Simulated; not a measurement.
Output of an unnamed-code run (abridged):

```
WARN the atoms were moved onto the symmetric positions of the space group found under crystal.symmetry.tolerance 1.0e-5 (fractional …
WARN dft: RAYON_NUM_THREADS=1 ignored (pool sized by the plan → 1); use --threads N
Pseudopotentials: kind: paw
Pseudopotential: Ba, paw, valence charge 10
Pseudopotential: Mg, paw, valence charge 10
Pseudopotential: As, paw, valence charge 15
Crystal: 5 atoms, lattice volume = 134.620 Å³
Basis set: ecut = 420 eV, 2623 PW (Γ)
Bands: 36, of which v1, the nominal top of the filled ones, is band 30 counted from 1 (29 counted from 0)
Symmetry: 6 space group operations
Space group: P3m1 (ITA 156), of the structure as read, at distance tolerance 5.1e-5 Å
k-points: 24 of 144 (time reversal used)
PAW frozen core: Ba, regenerated for the run's functional, and the local potential with it
PAW frozen core: Mg, regenerated for the run's functional, and the local potential with it
PAW frozen core: As, regenerated for the run's functional, and the local potential with it
Initial density: superposition of atomic densities (neutral atoms: chi_scale 0, normalization atom), corrected by the library's trained network
Initial wavefunctions: pseudopotential atomic-orbital guess
Eigensolver: davidson
Functional: x = slater, c = lda
SCF iter   1: F=—  HF=-19135.020916 eV  |F-HF|=—  |Δ(HF+E_count)|=         —  Δρ=5.17e-3  dr2=1.70e-2  ethr=1.77e-3  ⟨swp⟩=4.8  Hψ=2993  notcnv=0  defer=85
all-band conjugate gradients solve this SCF's bands
preconditioner: auto → Resta (q_TF=auto, 2.385 Å⁻¹)
SCF iter   2: F=—  HF=-19135.011804 eV  |F-HF|=—  |Δ(HF+E_count)|=   9.11e-3  Δρ=2.38e-3  dr2=5.47e-3  ethr=2.84e-5  ⟨swp⟩=2.1  Hψ=1828  notcnv=0  defer=95
SCF iter   3: F=—  HF=-19135.010740 eV  |F-HF|=—  |Δ(HF+E_count)|=   1.06e-3  Δρ=6.54e-4  dr2=7.33e-4  ethr=9.12e-6  ⟨swp⟩=2.8  Hψ=1579  notcnv=0  defer=96
SCF iter   4: F=—  HF=-19135.010670 eV  |F-HF|=—  |Δ(HF+E_count)|=   6.99e-5  Δρ=2.10e-4  dr2=8.67e-5  ethr=1.22e-6  ⟨swp⟩=2.0  Hψ=1571  notcnv=0  defer=96
SCF iter   5: F=—  HF=-19135.010665 eV  |F-HF|=—  |Δ(HF+E_count)|=   4.52e-6  Δρ=4.20e-5  dr2=3.33e-6  ethr=1.44e-7  ⟨swp⟩=2.0  Hψ=1011  notcnv=0  defer=49
SCF iter   6: F=—  HF=-19135.010666 eV  |F-HF|=—  |Δ(HF+E_count)|=   6.76e-7  Δρ=9.00e-6  dr2=1.96e-7  ethr=5.56e-9  ⟨swp⟩=2.4  Hψ=1526  notcnv=0  defer=49
SCF iter   7: F=—  HF=-19135.010666 eV  |F-HF|=—  |Δ(HF+E_count)|=   3.58e-8  Δρ=4.09e-6  dr2=4.60e-8  ethr=1.67e-10  ⟨swp⟩=12.5  Hψ=5600  notcnv=0
SCF iter   8: F=-19135.010666 eV  HF=-19135.010666 eV  |F-HF|=3.67e-10  |Δ(HF+E_count)|=   4.25e-8  Δρ=1.21e-6  dr2=3.65e-9  ethr=7.67e-11  ⟨swp⟩=5.0  Hψ=2943  notcnv=0
SCF 1 converged in 8 iterations: F = -19135.010666 eV  dr2 = 3.65e-9
SCF converged after 8 iterations
Free energy (F): -19135.010666 eV
Harris-Foulkes:  -19135.010666 eV  (|F-HF|=3.67e-10)
Internal energy: -19135.010666 eV  (E = F + TS)
E sigma→0 (E₀):  -19135.010666 eV
Fermi energy:    6.859428 eV
--- Per-component energies (eV) ---
  E_band       = -1260.255523
  E_kinetic    = 530.051126
  E_local      = -7920.783257  (includes V_loc(G=0)·N_el)
  E_nonlocal   = -1077.961050
  E_hartree    = 3611.824939
  E_xc         = -383.769647
  E_vxc        = -371.710829  (∫ρ·V_xc dr)
  E_paw        = -9108.301252  (= ΣΔE_a)
  E_vpaw       = 356.496762  (= ΣTr[D̂ρ^β])
  E_aug_tail   = 0.000019  (compensation charges beyond the density's cutoff)
  E_ewald      = -4790.805478
  E_core_change = 4.733934  (= ΣΔE_core)
  E_smearing   = -0.000000  (= −TS)
  E_closure    = -0.000000  (closes the sum)
  Σ components = -19135.010666   (vs F -19135.010666, Δ=0.00e0)
--- Forces (eV/Å), atoms counted from 1 ---
  atom   1  Ba     0.00000000     0.00000000    -0.22913488
  atom   2  Mg     0.00000000     0.00000000     0.06650652
  atom   3  Mg    -0.00000000    -0.00000000     0.12676463
  atom   4  As    -0.00000000    -0.00000000     0.18549233
  atom   5  As     0.00000000     0.00000000    -0.14962894
  max |Σ_I F_I| component: 3.42e-7 eV/Å
--- Stress (GPa, compression-positive) ---
       -2.231152      -0.000000       0.000000
       -0.000000      -2.231152       0.000000
        0.000000       0.000000      -2.478126
  P = ⅓ Tr σ = -2.3135 GPa (-23.135 kbar)
  The stress holds the Pulay correction. Without it, at fixed plane waves, as pw.x and ABINIT print it: P = -2.3252 GPa
--- Band table (eV; the first three rows and the last of 24) ---
  k-point 0: bands = ["-67.7465", "-67.6764", "-35.1768", "-35.1715", "-35.1715", "-35.1096", "-35.0996", "-35.0996", "-27.2681", "-27.2681", "-27.2639", "-27.2601", "-27.2601", "-27.1684", "-27.1683", "-27.1683", "-27.1617", "-27.1617", "-20.4103", [...]
  k-point 1: bands = ["-67.7465", "-67.6764", "-35.1768", "-35.1715", "-35.1715", "-35.1096", "-35.0996", "-35.0996", "-27.2681", "-27.2681", "-27.2639", "-27.2601", "-27.2601", "-27.1684", "-27.1683", "-27.1683", "-27.1617", "-27.1617", "-20.4103", [...]
  k-point 2: bands = ["-67.7465", "-67.6764", "-35.1768", "-35.1715", "-35.1715", "-35.1096", "-35.0996", "-35.0996", "-27.2681", "-27.2681", "-27.2639", "-27.2601", "-27.2601", "-27.1684", "-27.1683", "-27.1683", "-27.1617", "-27.1617", "-20.4103", [...]
  k-point 23: bands = ["-67.7465", "-67.6764", "-35.1768", "-35.1720", "-35.1719", "-35.1094", "-35.0997", "-35.0996", "-27.2681", "-27.2681", "-27.2637", "-27.2601", "-27.2601", "-27.1685", "-27.1684", "-27.1682", "-27.1616", "-27.1616", [...]
```

The structure:

```xyz
5
Lattice="4.4795 0.0000 0.0000 -2.2398 3.8794 0.0000 0.0000 0.0000 7.7467" Properties=species:S:1:pos:R:3 pbc="T T T"
Ba     0.0000     0.0000     0.0500
Mg     2.2398     1.2931     2.9225
Mg     0.0000     2.5862     4.8242
As     2.2398     1.2931     5.6145
As     0.0000     2.5862     2.1322
```

### Question
Reconstruct the input of this run.

### Answer
Other spellings and defaults could give the same log, and not every line can be read from it. The input that was run (DFT, LDA (PW92), plane waves, default PAW files made with PBE):

Input for the unnamed code:
```yaml
crystal:
  lattice:
    - [4.47950100, 0.00000000, 0.00000000]
    - [-2.23975100, 3.87936200, 0.00000000]
    - [0.00000000, 0.00000000, 7.74675000]
  atoms:
    - { symbol: Ba, position_ang: [0.00000000, 0.00000000, 0.04999752] }
    - { symbol: Mg, position_ang: [2.23975257, 1.29311937, 2.92253890] }
    - { symbol: Mg, position_ang: [-0.00000257, 2.58624263, 4.82421109] }
    - { symbol: As, position_ang: [2.23975257, 1.29311937, 5.61453453] }
    - { symbol: As, position_ang: [-0.00000257, 2.58624263, 2.13221547] }
basis:
  ecutwfc: 420.0
kpoints:
  mp_grid: { grid: [6, 6, 4] }
hamiltonian:
  xc: lda
  pseudopotentials: { kind: paw }
scf:
  occupations: { method: fixed }
output:
  forces: true
  eigenvalues: true
  stress: true
```

The starting cell comes from a database of computed structures (which also holds hypothetical and non-ambient phases and stackings), without a prior relaxation at this level. Its lattice was rescaled by up to half a per cent. One atom was moved a little off its site on purpose. The unnamed code's pressure includes its estimate of the finite-basis (Pulay) stress.

The unnamed code is a first-principles code.
